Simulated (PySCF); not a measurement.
The same groups moved round the core (butadiene amino+boryl). Isolated molecules, 0 K electronic values unless said otherwise. One relaxed conformer stands for each flexible species; it need not be the lowest. Strings in code marks are SMILES.

All values below come from B3LYP-D3(BJ)/def2-TZVP // PBE0-D4/def2-TZVP (PySCF). B3LYP has the VWN-RPA correlation part, as in Gaussian. Delta-SCF ions had no search for a lower state. Excitations are Tamm–Dancoff values on a coarser integration grid. The basis has no diffuse functions, so Rydberg states are missing or too high.

```json
[
 {"species": "`NC(=C)C(B)=C`", "vertical ionisation energy (Delta-SCF) (eV)": "8.11", "S1 oscillator strength": "0.047", "T1 excitation (TDA) (eV)": "2.44", "HOMO (eV)": "-5.96", "S1 excitation (TDA) (eV)": "3.24"},
 {"species": "`C(/C(B)=C)=C\\N`", "vertical ionisation energy (Delta-SCF) (eV)": "7.54", "S1 oscillator strength": "0.045", "T1 excitation (TDA) (eV)": "2.19", "HOMO (eV)": "-5.47", "S1 excitation (TDA) (eV)": "3.21"},
 {"species": "`C(/N)=C(\\C=C)B`", "vertical ionisation energy (Delta-SCF) (eV)": "7.61", "S1 oscillator strength": "0.088", "T1 excitation (TDA) (eV)": "2.41", "HOMO (eV)": "-5.58", "S1 excitation (TDA) (eV)": "3.68"},
 {"species": "`B/C(N)=C/C=C`", "vertical ionisation energy (Delta-SCF) (eV)": "7.77", "S1 oscillator strength": "0.427", "T1 excitation (TDA) (eV)": "1.81", "HOMO (eV)": "-5.74", "S1 excitation (TDA) (eV)": "3.69"},
 {"species": "`C(/C=C)=C(\\N)B`", "vertical ionisation energy (Delta-SCF) (eV)": "7.61", "S1 oscillator strength": "0.277", "T1 excitation (TDA) (eV)": "1.68", "HOMO (eV)": "-5.59", "S1 excitation (TDA) (eV)": "3.41"},
 {"species": "`B/C=C/C=C\\N`", "vertical ionisation energy (Delta-SCF) (eV)": "7.83", "S1 oscillator strength": "0.950", "T1 excitation (TDA) (eV)": "2.32", "HOMO (eV)": "-5.84", "S1 excitation (TDA) (eV)": "4.37"}
]
```
